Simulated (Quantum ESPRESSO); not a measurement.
# NaF (Villiaumite): a mode Grüneisen parameter, worked out

Aim: the Grüneisen parameter and the pressure coefficient of an optical mode of NaF (Villiaumite).

Program: Quantum ESPRESSO 7.5. Level of theory: DFT LDA, scalar-relativistic, plane waves, PseudoDojo norm-conserving pseudopotentials. Results are calculated unless marked as measured.

## Step 1: Set-up

Symmetry: Fm-3m, No. 225, cubic system. Conventional cell: a = 4.502 Å, b = 4.502 Å, c = 4.502 Å, α = 90.00°, β = 90.00°, γ = 90.00°. Nearest to Na lie 6 F at 2.25 Å. Nearest to F lie 6 Na at 2.25 Å. Farther neighbours and most contacts between anions are not listed.

Coordinates:

```cif
data_structure
_symmetry_space_group_name_H-M 'Fm-3m'
_symmetry_Int_Tables_number 225
_cell_length_a 4.5021
_cell_length_b 4.5021
_cell_length_c 4.5021
_cell_angle_alpha 90.000
_cell_angle_beta 90.000
_cell_angle_gamma 90.000
_cell_volume 91.25
loop_
_atom_site_label
_atom_site_type_symbol
_atom_site_symmetry_multiplicity
_atom_site_Wyckoff_symbol
_atom_site_fract_x
_atom_site_fract_y
_atom_site_fract_z
_atom_site_occupancy
Na1 Na 4 a 0.00000 0.00000 0.00000 1
F1 F 4 b 0.00000 0.50000 0.00000 1
```

This is the cell after its relaxation at this level of theory, not the database cell from which that began.

## Step 2: Runs at several volumes

The relaxed cell is scaled uniformly; in this structure symmetry fixes all atoms, so nothing has to be relaxed anew. Each volume gets a ground state and a response at Γ. The mode followed is the highest one without the macroscopic field, of symmetry T1u; longitudinal polar modes lie higher. Cutoff 97 Ry, k mesh 8×8×8.

From the response at V/V₀ = 0.94:

Output:

```text
[banners, grids, parts of the stress and lines that vanish by symmetry left out]
Program PHONON v.7.5
     Reading xml data from directory:

[...]
Exchange-correlation= PW
                           (   1   4   0   0   0   0   0)
[...]
kinetic-energy cut-off    =      97.0000  Ry
     charge density cut-off    =     388.0000  Ry
     convergence threshold     =      1.0E-18
[...]
Exchange-correlation= PW
                           (   1   4   0   0   0   0   0)
[...]
q = (   0.0000000   0.0000000   0.0000000 )
     49 Sym.Ops. (with q -> -q+G )
     G cutoff =  682.6350  (  18643 G-vectors)     FFT grid: ( 40, 40, 40)
     number of k points=    29
[...]
Mode symmetry, O_h (m-3m)  point group:
[...]
Dielectric constant
[...]
End of electric fields calculation
          Dielectric constant in cartesian axis
          (       1.944291043      -0.000000000       0.000000000 )
          (      -0.000000000       1.944291043      -0.000000000 )
          (       0.000000000       0.000000000       1.944291043 )
          Effective charges (d Force / dE) in cartesian axis without acoustic sum rule applied (asr)
           atom    1  Na    Mean Z*:        0.98875
      Ex  (        0.98875        0.00000        0.00000 )
      Ey  (        0.00000        0.98875        0.00000 )
      Ez  (        0.00000        0.00000        0.98875 )
           atom    2  F     Mean Z*:       -0.98811
      Ex  (       -0.98811        0.00000        0.00000 )
      Ey  (        0.00000       -0.98811       -0.00000 )
      Ez  (        0.00000       -0.00000       -0.98811 )
          Effective charges Sum: Mean:        0.00064
[...]
Effective charges (d Force / dE) in cartesian axis with asr applied:
           atom    1  Na    Mean Z*:        0.98843
[...]
atom    2  F     Mean Z*:       -0.98843
[...]
Representation #   1 modes #   1   2   3
[...]
End of self-consistent calculation
     Convergence has been achieved
     Representation #   2 modes #   4   5   6
[...]
End of self-consistent calculation
     Convergence has been achieved
[...]
Dielectric constant in cartesian axis
          (       1.944291043      -0.000000000       0.000000000 )
          (      -0.000000000       1.944291043      -0.000000000 )
          (       0.000000000       0.000000000       1.944291043 )
          Effective charges (d Force / dE) in cartesian axis without acoustic sum rule applied (asr)
           atom    1  Na    Mean Z*:        0.98875
      Ex  (        0.98875        0.00000        0.00000 )
      Ey  (        0.00000        0.98875        0.00000 )
      Ez  (        0.00000        0.00000        0.98875 )
           atom    2  F     Mean Z*:       -0.98811
      Ex  (       -0.98811        0.00000        0.00000 )
      Ey  (        0.00000       -0.98811       -0.00000 )
      Ez  (        0.00000       -0.00000       -0.98811 )
          Effective charges Sum: Mean:        0.00064
[...]
Effective charges (d Force / dE) in cartesian axis with asr applied:
           atom    1  Na    Mean Z*:        0.98843
[...]
atom    2  F     Mean Z*:       -0.98843
[...]
q = (    0.000000000   0.000000000   0.000000000 )
[...]
freq (    1) =       0.026535 [THz] =       0.885124 [cm-1]
     freq (    2) =       0.026535 [THz] =       0.885124 [cm-1]
     freq (    3) =       0.026535 [THz] =       0.885124 [cm-1]
     freq (    4) =       9.490176 [THz] =     316.558186 [cm-1]
     freq (    5) =       9.490176 [THz] =     316.558186 [cm-1]
     freq (    6) =       9.490176 [THz] =     316.558186 [cm-1]
[...]
Mode symmetry, O_h (m-3m)  point group:
     freq (   1-   3) =          0.9  [cm-1]   --> T_1u G_15  G_4- I
     freq (   4-   6) =        316.6  [cm-1]   --> T_1u G_15  G_4- I

   JOB DONE.
```

One volume, V/V₀ = 0.97, is held back as a test.

```csv
V/V₀,volume (Å³/atom),pressure (GPa),ω (cm⁻¹)
0.94,10.722,4.38,316.56
0.97,11.065,2.00,held back
1,11.407,-0.01,276.08
1.03,11.749,-1.70,257.37
1.06,12.091,-3.12,239.53
```

## Step 3: The fit

The mode Grüneisen parameter is γ = −d ln ω / d ln V.

```csv
ln(V/V₀),ln ω
-0.0619,5.7575
0.0000,5.6207
0.0296,5.5505
0.0583,5.4787
```

A straight line through these points has the slope -2.311, so γ = 2.31; at V/V₀ = 0.97 it predicts ω = exp(5.6168 + 0.0704) = 295.08 cm⁻¹.

A parabola of pressure against ln V through V/V₀ = 0.97, 1 and 1.03 gives the bulk modulus B = −dP/d ln V = 61 GPa at V₀. With ω₀ from the fitted line the pressure coefficient follows as dω/dP = γ ω₀ / B = 2.31 × 275.0 / 61 = 10.3 cm⁻¹/GPa.

## Step 4: The run that was held back

Output:

```text
[banners, grids, parts of the stress and lines that vanish by symmetry left out]
[banner, memory and clock lines left out]
Program PHONON v.7.5

[...]
Exchange-correlation= PW
                           (   1   4   0   0   0   0   0)
[...]
kinetic-energy cut-off    =      97.0000  Ry
     charge density cut-off    =     388.0000  Ry
     convergence threshold     =      1.0E-18
[...]
Exchange-correlation= PW
                           (   1   4   0   0   0   0   0)
[...]
q = (   0.0000000   0.0000000   0.0000000 )
     49 Sym.Ops. (with q -> -q+G )
     G cutoff =  697.0829  (  19339 G-vectors)     FFT grid: ( 40, 40, 40)
     number of k points=    29
[...]
Mode symmetry, O_h (m-3m)  point group:
[...]
Dielectric constant
[...]
End of electric fields calculation
          Dielectric constant in cartesian axis
          (       1.937390294      -0.000000000       0.000000000 )
          (      -0.000000000       1.937390294       0.000000000 )
          (      -0.000000000       0.000000000       1.937390294 )
          Effective charges (d Force / dE) in cartesian axis without acoustic sum rule applied (asr)
           atom    1  Na    Mean Z*:        0.99401
      Ex  (        0.99401       -0.00000        0.00000 )
      Ey  (       -0.00000        0.99401        0.00000 )
      Ez  (        0.00000        0.00000        0.99401 )
           atom    2  F     Mean Z*:       -0.99338
      Ex  (       -0.99338        0.00000        0.00000 )
      Ey  (        0.00000       -0.99338       -0.00000 )
      Ez  (        0.00000       -0.00000       -0.99338 )
[...]
Representation #   1 modes #   1   2   3
[...]
End of self-consistent calculation
     Convergence has been achieved
     Representation #   2 modes #   4   5   6
[...]
End of self-consistent calculation
     Convergence has been achieved
[...]
Dielectric constant in cartesian axis
          (       1.937390294      -0.000000000       0.000000000 )
          (      -0.000000000       1.937390294       0.000000000 )
          (      -0.000000000       0.000000000       1.937390294 )
          Effective charges (d Force / dE) in cartesian axis without acoustic sum rule applied (asr)
           atom    1  Na    Mean Z*:        0.99401
      Ex  (        0.99401       -0.00000        0.00000 )
      Ey  (       -0.00000        0.99401        0.00000 )
      Ez  (        0.00000        0.00000        0.99401 )
           atom    2  F     Mean Z*:       -0.99338
      Ex  (       -0.99338        0.00000        0.00000 )
      Ey  (        0.00000       -0.99338       -0.00000 )
      Ez  (        0.00000       -0.00000       -0.99338 )
          Effective charges Sum: Mean:        0.00063
[...]
Effective charges (d Force / dE) in cartesian axis with asr applied:
           atom    1  Na    Mean Z*:        0.99370
[...]
atom    2  F     Mean Z*:       -0.99370
[...]
q = (    0.000000000   0.000000000   0.000000000 )
[...]
freq (    1) =       0.030442 [THz] =       1.015442 [cm-1]
     freq (    2) =       0.030442 [THz] =       1.015442 [cm-1]
     freq (    3) =       0.030442 [THz] =       1.015442 [cm-1]
     freq (    4) =       8.866443 [THz] =     295.752714 [cm-1]
     freq (    5) =       8.866443 [THz] =     295.752714 [cm-1]
     freq (    6) =       8.866443 [THz] =     295.752714 [cm-1]
[...]
Mode symmetry, O_h (m-3m)  point group:
     freq (   1-   3) =          1.0  [cm-1]   --> T_1u G_15  G_4- I
     freq (   4-   6) =        295.8  [cm-1]   --> T_1u G_15  G_4- I
```

It gives 295.75 cm⁻¹ against the predicted 295.08 cm⁻¹, a miss of 0.7 cm⁻¹.

## Step 5: What came out

```yaml
mode_grueneisen_parameter: 2.311
bulk_modulus: 61.5 GPa
pressure_coefficient: 10.3 cm⁻¹/GPa
```

**Reading.** The highest optical mode of NaF (Villiaumite) without the LO-TO term stiffens by 10.3 cm⁻¹ a GPa near the relaxed volume, with γ = 2.31. The power law meets all 5 runs within 0.39 %; between neighbouring volumes γ runs from 2.16 to 2.50. Such a coefficient turns a measured shift of this mode into a hydrostatic stress; uniaxial or biaxial stress splits the mode and needs deformation potentials. These are harmonic values at zero temperature for the structure held cubic, which a run at Γ can't show to be stable; the bulk modulus rests on three points.

Wall times in the study that this comes from, which may hold more runs than are used here (LDA, NaF, 2 atoms), on shared hosts:

| program | run | k-mesh | cutoff | hardware | runs | wall time |
| --- | --- | --- | --- | --- | --- | --- |
| Quantum ESPRESSO's pw.x | SCF | 6×6×6 | 97 Ry | 4 MPI ranks of Arm Neoverse V1 | 1 | 2.2 s |
| Quantum ESPRESSO's pw.x | cell relaxation | 8×8×8 | 116 Ry | 4 MPI ranks of Arm Neoverse V1 | 1 | 32 s |
| Quantum ESPRESSO's pw.x | SCF | 8×8×8 | 97 Ry | 4 MPI ranks of Arm Neoverse V1 | 5 | 3.9 to 4.2 s each |
| Quantum ESPRESSO's ph.x | phonons by linear response | 8×8×8 | 97 Ry | 4 MPI ranks of Arm Neoverse V1 | 5 | 65 to 68 s each |
| Quantum ESPRESSO's dynmat.x | zone-centre modes, IR and Raman | 8×8×8 | 97 Ry | 1 thread of Arm Neoverse V1 | 2 | 0.44 s each |

Each time is that of one step. Some steps read the files of earlier runs, which need not all be listed here.

[Host names and launcher messages were left out of these logs when they were recorded.]

[Logs are printed without paths, hosts, clocks, repeated set-up lines and the standing remarks that a program may print on its own settings, such as how far it seeks lower states.]

[Hosts, paths, dates, database ids (printed as entryN), source tags and the programs' standing remarks are cut or masked in the printed files.]
